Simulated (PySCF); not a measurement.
Gas-phase reaction: GeH2 + H2 + SiH2 = H3SiGeH3

Energies from PySCF, thermal terms from the rigid-rotor harmonic-oscillator model, ideal gas at 1 bar. † marks an energy on the PBE0/def2-TZVP geometry and frequencies; other levels use their own. MP2 freezes the core. 6-31G* has spherical d functions here. All species are closed-shell singlets. B3LYP is the form with VWN-RPA correlation. Ge: all electrons, no relativistic terms. GeH2: computed as isolated molecules; such fragments, hydroxides, amides, oligomers or adducts are transient or little studied in the gas. MP2 isn't extrapolated to the basis-set limit; its ΔH°(298 K) is -432.4 kJ in def2-SVP and -441.1 kJ in def2-TZVPP. The harmonic model lacks anharmonicity and excited electronic states, which grow with temperature; levels with a mode under 35 cm⁻¹ are left out. Internal rotation in H3SiGeH3 is treated as a harmonic vibration of one conformer, which makes the entropy rough.

ΔH° and ΔS° at 298 K: B3LYP/6-31G* -382 kJ, -265 J/K; HF/6-31G* -384 kJ, -268 J/K; HF/def2-TZVP† -386 kJ, -266 J/K; M06-2X/def2-TZVP† -396 kJ, -266 J/K; MP2/def2-SVP† -432 kJ, -266 J/K; PBE/def2-TZVP† -414 kJ, -266 J/K.

Question: With the heat capacities included, give log10 K (1 bar) at 1000, 1400, 1600, 1800, 2000 K from B3LYP/6-31G*, HF/6-31G*, HF/def2-TZVP†, M06-2X/def2-TZVP†, MP2/def2-SVP†, PBE/def2-TZVP†.

Answer: 
```csv
T (K),B3LYP/6-31G*,HF/6-31G*,HF/def2-TZVP†,M06-2X/def2-TZVP†,MP2/def2-SVP†,PBE/def2-TZVP†
1000,6.1,5.9,6.3,6.8,8.7,7.8
1400,0.5,0.3,0.6,1.0,2.4,1.7
1600,-1.2,-1.4,-1.1,-0.7,0.5,-0.1
1800,-2.5,-2.7,-2.4,-2.1,-1.0,-1.6
2000,-3.5,-3.7,-3.4,-3.1,-2.2,-2.7
```
